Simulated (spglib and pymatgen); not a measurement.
```cif
data_Dy4Nb4O16
_chemical_formula_sum 'Dy4 Nb4 O16'
_space_group_name_H-M_alt 'I41'
_space_group_IT_number 80
_space_group_name_Hall 'I 4bw'
_cell_length_a 5.25270
_cell_length_b 5.25270
_cell_length_c 11.12341
_cell_angle_alpha 90.000
_cell_angle_beta 90.000
_cell_angle_gamma 90.000
loop_
_atom_site_label
_atom_site_type_symbol
_atom_site_symmetry_multiplicity
_atom_site_Wyckoff_symbol
_atom_site_fract_x
_atom_site_fract_y
_atom_site_fract_z
_atom_site_occupancy
Dy1 Dy 4 a 0.00000 0.00000 0.25000 1
Nb1 Nb 4 a 0.00000 0.00000 0.74362 1
O1 O 8 b 0.67173 0.24826 0.15845 1
O2 O 8 b 0.17173 0.24826 0.09155 1
```

Task: Treat the ions as point charges Dy +3, Nb +5, O -2: what are the Madelung potentials and the lattice sum per formula unit?

Result: Ewald energy -270.32 eV per DyNbO4 (-26082 kJ/mol). Potentials: Dy (4a) -32.85 V, Nb (4a) -50.47 V, O (8b at 0.672, 0.248, 0.158) 24.15 V, O (8b at 0.172, 0.248, 0.092) 23.29 V (zero of potential: the cell average). This is the point-charge term alone, without repulsion, polarisation or covalency.

Coordinates from mp-1440576 of the Materials Project (computed, not measured). Worked out with spglib and pymatgen to 0.01 Å.
